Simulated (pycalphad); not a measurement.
An equivalent pycalphad script:

```python
from pycalphad import Database, equilibrium, calculate, variables as v
import numpy as np
db = Database('COST507.tdb')
comps = ['AL', 'W', 'VA']
phases = ['AL12W', 'AL2W', 'AL4W', 'AL5W', 'AL77W23', 'AL7W3', 'BCC_A2', 'FCC_A1', 'LIQUID']
eq = equilibrium(db, comps, phases, {v.X('W'): 0.213, v.T: np.arange(3050, 499, -50), v.P: 101325, v.N: 1}, output=['HM', 'SM'])
```

Source of the numbers: pycalphad with the COST 507 light-alloy database (1999); pressure 1 atm. No gas phase is included, though pure Al would boil below 3050 K. The database dates from 1999; later assessments differ in places, in temperatures and in the compounds included. Amounts are mole fractions of atoms. Kinetics are ignored, which matters at the lower temperatures.

Results at three of the temperatures:

```
T = 1800.00 K, P = 101325 Pa, N = 1 mol of atoms
G = -110868 J/mol, H = 53241 J/mol, S = 91.17 J/(mol K)  (SER reference)
chemical potentials (J/mol): Al -112158, W -106102
phase             fraction      x(Al)       x(W)
LIQUID              0.9698     0.7908     0.2092
AL2W                0.0302     0.6667     0.3333
```

```
T = 1600.00 K, P = 101325 Pa, N = 1 mol of atoms
G = -93302 J/mol, H = 31277 J/mol, S = 77.86 J/(mol K)  (SER reference)
chemical potentials (J/mol): Al -93162, W -93818
phase             fraction      x(Al)       x(W)
AL4W                0.5667     0.8000     0.2000
AL77W23             0.4333     0.7700     0.2300
```

```
T = 1500.00 K, P = 101325 Pa, N = 1 mol of atoms
G = -85794 J/mol, H = 24195 J/mol, S = 73.33 J/(mol K)  (SER reference)
chemical potentials (J/mol): Al -86943, W -81550
phase             fraction      x(Al)       x(W)
AL4W                0.9801     0.8000     0.2000
BCC_A2              0.0199     0.1468     0.8532
```

Changes of the phase set, refined by bisection:

```json
[
 {"T (K)": "1816.3", "phases above": "liquid", "phases below": "AL2W + liquid"},
 {"T (K)": "1706.9", "phases above": "AL2W + liquid", "phases below": "AL7W3 + liquid"},
 {"T (K)": "1648.2", "phases above": "AL7W3 + liquid", "phases below": "AL77W23 + liquid"},
 {"T (K)": "1604.2", "phases above": "AL77W23 + liquid", "phases below": "AL4W + AL77W23"},
 {"T (K)": "1571.0", "phases above": "AL4W + AL77W23", "phases below": "AL4W + bcc"}
]
```

Database names, with the compositions (at.%) that they take in these runs: AL2W: Al 67 W 33; AL7W3: Al 70 W 30; AL4W: Al 80 W 20; AL77W23: Al 77 W 23. BCC_A2 is bcc.
